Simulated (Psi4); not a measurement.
Computed with SAPT0/jun-cc-pVDZ, all electrons correlated (Psi4).

Psi4 input:

```
molecule {
0 1
Cl -0.89046389 -1.50089096 -0.00069011
B 0.00008997 0.00000576 0.00006094
Cl -0.85483878 1.52150004 -0.00042820
Cl 1.74521271 -0.02061484 0.00105737
--
1 1
Na -3.03891687 0.03602089 -0.00202849
units angstrom
symmetry c1
no_reorient
no_com
}
set basis jun-cc-pvdz
set scf_type df
set freeze_core false
energy('sapt0')
```

Part of the output:

```
    SAPT Results
  --------------------------------------------------------------------------------------------------------
    Electrostatics                 -9.04521216 [mEh]      -5.67595632 [kcal/mol]     -23.74820124 [kJ/mol]
      Elst10,r                     -9.04521216 [mEh]      -5.67595632 [kcal/mol]     -23.74820124 [kJ/mol]

    Exchange                       18.16075540 [mEh]      11.39604606 [kcal/mol]      47.68105672 [kJ/mol]
      Exch10                       18.16075540 [mEh]      11.39604606 [kcal/mol]      47.68105672 [kJ/mol]
      Exch10(S^2)                  18.10206007 [mEh]      11.35921419 [kcal/mol]      47.52695217 [kJ/mol]

    Induction                     -18.86515278 [mEh]     -11.83806209 [kcal/mol]     -49.53045179 [kJ/mol]
      Ind20,r                     -38.82859586 [mEh]     -24.36531176 [kcal/mol]    -101.94446439 [kJ/mol]
      Exch-Ind20,r                 18.09218709 [mEh]      11.35301880 [kcal/mol]      47.50103066 [kJ/mol]
      delta HF,r (2)                1.87125600 [mEh]       1.17423087 [kcal/mol]       4.91298195 [kJ/mol]

    Dispersion                     -0.27714712 [mEh]      -0.17391244 [kcal/mol]      -0.72764966 [kJ/mol]
      Disp20                       -0.36106340 [mEh]      -0.22657070 [kcal/mol]      -0.94797182 [kJ/mol]
      Exch-Disp20                   0.08391628 [mEh]       0.05265826 [kcal/mol]       0.22032216 [kJ/mol]
      Disp20 (SS)                  -0.18053170 [mEh]      -0.11328535 [kcal/mol]      -0.47398591 [kJ/mol]
      Disp20 (OS)                  -0.18053170 [mEh]      -0.11328535 [kcal/mol]      -0.47398591 [kJ/mol]
      Exch-Disp20 (SS)              0.05192466 [mEh]       0.03258322 [kcal/mol]       0.13632818 [kJ/mol]
      Exch-Disp20 (OS)              0.03199162 [mEh]       0.02007504 [kcal/mol]       0.08399398 [kJ/mol]

  Total HF                         -9.74960954 [mEh]      -6.11797235 [kcal/mol]     -25.59759631 [kJ/mol]
  Total SAPT0                     -10.02675665 [mEh]      -6.29188479 [kcal/mol]     -26.32524597 [kJ/mol]
```
